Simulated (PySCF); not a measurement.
Gas-phase reaction: TiCl4 + H2O2 = TiCl4.H2O + O

Method: PySCF energies (xtb for GFN2) plus ideal-gas RRHO corrections (1 bar). S°(298 K) at PBE0/def2-TZVP differs from the NASA 1993 table for H2O2 (-8 J/mol/K); whether the harmonic model or the table's entry is off was not settled. † marks an energy on the PBE0/def2-TZVP geometry and frequencies; other levels use their own. CCSD(T) freezes the core. 6-31G* has spherical d functions here. Open shells (unrestricted): O (multiplicity 3, electronic degeneracy 9); the rest are closed-shell singlets. GFN2 has no spin-polarisation term. Spin-orbit splitting is ignored; it lowers the true energy and changes the entropy of O. No R ln 2 is added for the mirror-image form of H2O2. Adducts (TiCl4.H2O) have no counterpoise correction, and HF, PBE, BLYP, B3LYP and PBE0 lack dispersion. TiCl4.H2O: computed as isolated molecules; such fragments, hydroxides, amides, oligomers or adducts are transient or little studied in the gas. CCSD(T) isn't extrapolated to the basis-set limit. The harmonic model lacks anharmonicity and excited electronic states, which grow with temperature; levels with a mode under 35 cm⁻¹ are left out. Internal rotation in H2O2 is treated as a harmonic vibration of one conformer, which makes the entropy rough. Soft modes under 120 cm⁻¹ make the harmonic entropy rough for TiCl4, TiCl4.H2O. Warning, large T1 diagnostic: TiCl4, TiCl4.H2O (CCSD(T)/def2-SVP†). Warning, point group unlike the PBE0 one: H2O2 (GFN2-xTB).

ΔH° and ΔS° at 298 K: CCSD(T)/def2-SVP† 60 kJ, 8 J/K; GFN2-xTB 458 kJ, 12 J/K; HF/6-31G* -138 kJ, 12 J/K; PBE/def2-SVP 155 kJ, 3 J/K; PBE0/def2-SVP† 102 kJ, 8 J/K; PBE0/def2-TZVP 118 kJ, 8 J/K.

### Question
With the heat capacities included, give log10 K (1 bar) at 500, 600, 1400, 1600, 2500 K from CCSD(T)/def2-SVP†, GFN2-xTB, HF/6-31G*, PBE/def2-SVP, PBE0/def2-SVP†, PBE0/def2-TZVP.

### Answer
```csv
T (K),CCSD(T)/def2-SVP†,GFN2-xTB,HF/6-31G*,PBE/def2-SVP,PBE0/def2-SVP†,PBE0/def2-TZVP
500,-5.7,-47.1,15.1,-15.9,-10.1,-11.8
600,-4.6,-39.0,12.8,-13.1,-8.3,-9.7
1400,-1.1,-15.7,6.5,-4.9,-2.6,-3.2
1600,-0.7,-13.5,6.0,-4.1,-2.1,-2.6
2500,0.3,-7.8,4.7,-2.0,-0.6,-0.9
```
